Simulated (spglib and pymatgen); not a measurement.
# ErGa: a form to analyse

```cif
data_Er4Ga4
_chemical_formula_sum 'Er4 Ga4'
_space_group_name_H-M_alt 'Cmcm'
_space_group_IT_number 63
_space_group_name_Hall '-C 2c 2'
_cell_length_a 4.28759
_cell_length_b 10.66862
_cell_length_c 4.00428
_cell_angle_alpha 90.000
_cell_angle_beta 90.000
_cell_angle_gamma 90.000
loop_
_space_group_symop_operation_xyz
  'x, y, z'
  '-x, -y, -z'
  '-x, -y, z+1/2'
  'x, y, -z+1/2'
  'x, -y, -z'
  '-x, y, z'
  '-x, y, -z+1/2'
  'x, -y, z+1/2'
  'x+1/2, y+1/2, z'
  '-x+1/2, -y+1/2, -z'
  '-x+1/2, -y+1/2, z+1/2'
  'x+1/2, y+1/2, -z+1/2'
  'x+1/2, -y+1/2, -z'
  '-x+1/2, y+1/2, z'
  '-x+1/2, y+1/2, -z+1/2'
  'x+1/2, -y+1/2, z+1/2'
loop_
_atom_site_label
_atom_site_type_symbol
_atom_site_symmetry_multiplicity
_atom_site_Wyckoff_symbol
_atom_site_fract_x
_atom_site_fract_y
_atom_site_fract_z
_atom_site_occupancy
Er1 Er 4 c 0.00000 0.13849 0.25000 1
Ga1 Ga 4 c 0.00000 0.42328 0.25000 1
```

Task: Which lines does a powder of this crystal give with neutron radiation (λ = 1.5401 Å)?

Result: Simulated powder pattern, neutron, λ = 1.5401 Å (kinematic, ideal powder, no thermal factors, coherent scattering alone; the 30 strongest lines at most, above 1 %, up to 2θ = 90°):

```csv
2θ (°),I/Imax (%),hkl
16.60,8.0,(020)
31.67,100,(111)
32.68,31,(130)
33.56,25,(040)
39.85,94,(131)
40.60,32,(041)
42.10,39,(200)
45.24,34,(002)
53.06,2.7,(151)
54.88,21,(240)
56.57,15,(061)
56.92,24,(132)
57.49,20,(042)
59.92,34,(241)
63.51,40,(202)
64.85,37,(170)
66.15,2.7,(222)
69.45,3.1,(171)
70.43,26,(311)
71.00,8.7,(330)
72.97,21,(261)
73.78,28,(242)
74.97,24,(113)
74.98,13,(081)
75.42,35,(331)
79.86,33,(133)
80.35,11,(043)
82.58,55,(172)
88.29,14,(332)
89.94,22,(281)
```

Coordinates from mp-1018077 of the Materials Project (computed, not measured). Worked out with spglib and pymatgen to 0.01 Å.
